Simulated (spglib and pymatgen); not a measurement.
Simulated powder pattern, Co Kα, λ = 1.79026 Å (kinematic, ideal powder, no thermal factors, no anomalous dispersion; the 14 strongest lines at most, above 1 %, up to 2θ = 90°):

```json
[
 {"2θ (°)": "32.14", "I/Imax (%)": "26"},
 {"2θ (°)": "38.37", "I/Imax (%)": "64"},
 {"2θ (°)": "38.56", "I/Imax (%)": "100"},
 {"2θ (°)": "45.30", "I/Imax (%)": "13"},
 {"2θ (°)": "47.34", "I/Imax (%)": "7.6"},
 {"2θ (°)": "47.67", "I/Imax (%)": "11"},
 {"2θ (°)": "51.05", "I/Imax (%)": "28"},
 {"2θ (°)": "55.53", "I/Imax (%)": "43"},
 {"2θ (°)": "60.76", "I/Imax (%)": "7.8"},
 {"2θ (°)": "60.96", "I/Imax (%)": "12"},
 {"2θ (°)": "69.64", "I/Imax (%)": "23"},
 {"2θ (°)": "69.77", "I/Imax (%)": "18"},
 {"2θ (°)": "82.18", "I/Imax (%)": "7.4"},
 {"2θ (°)": "82.67", "I/Imax (%)": "22"}
]
```

**Question.** To which candidate does the pattern belong?
(A) Sr4Ti3O10, I4/mmm (No. 139), a = b = 3.9107 Å, c = 28.1832 Å, α = β = γ = 90.00°
(B) SrMnO3, P6₃/mmc (No. 194), a = b = 5.4214 Å, c = 13.3775 Å, α = β = 90.00°, γ = 120.00°
(C) Sr(IO3)2, C2/c (No. 15), a = 11.9773 Å, b = 7.9646 Å, c = 7.9213 Å, α = γ = 90.00°, β = 126.92°
(D) Sr(MnAs)2, P-3m1 (No. 164), a = b = 4.0763 Å, c = 7.3515 Å, α = β = 90.00°, γ = 120.00°

**Answer.** B, SrMnO3, P6₃/mmc (No. 194), a = b = 5.4214 Å, c = 13.3775 Å, α = β = 90.00°, γ = 120.00°

Other candidates: Sr(MnAs)2, DFT-relaxed, Materials Project mp-4343; Sr(IO3)2, DFT-relaxed, Materials Project mp-754521; Sr4Ti3O10, DFT-relaxed, Materials Project mp-31213.

The structure is the DFT-relaxed one (GGA, GGA+U or r2SCAN) of Materials Project entry mp-1193101. (spglib and pymatgen; tolerance 0.01 Å.)
